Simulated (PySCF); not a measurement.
Gas-phase reaction: C₄H₁₀ (n-butane) ⇌ 2 C₂H₄ + H₂

Energies from PySCF (xtb for GFN2), thermal terms from the rigid-rotor harmonic-oscillator model, ideal gas at 1 bar. Table values come from the NASA 1993 polynomials. † marks an energy on the PBE0/def2-TZVP geometry and frequencies; other levels use their own. All species are closed-shell singlets.

| level | ΔH°(298 K), kJ |
|---|---|
| table | 230.8 |
| GFN2-xTB | [?] |
| PBE/def2-SVP | [?] |
| PBE/def2-TZVP† | 234.6 |
| PBE0/def2-SVP† | 288.0 |
| PBE0/def2-TZVP | 259.9 |
| r2SCAN/def2-TZVP† | [?] |
| LDA/def2-TZVP† | [?] |

Some entries are withheld; supply them.


- GFN2-xTB, ΔH°(298 K), kJ: 320.1
- PBE/def2-SVP, ΔH°(298 K), kJ: 263.5
- r2SCAN/def2-TZVP†, ΔH°(298 K), kJ: 245.1
- LDA/def2-TZVP†, ΔH°(298 K), kJ: 313.9
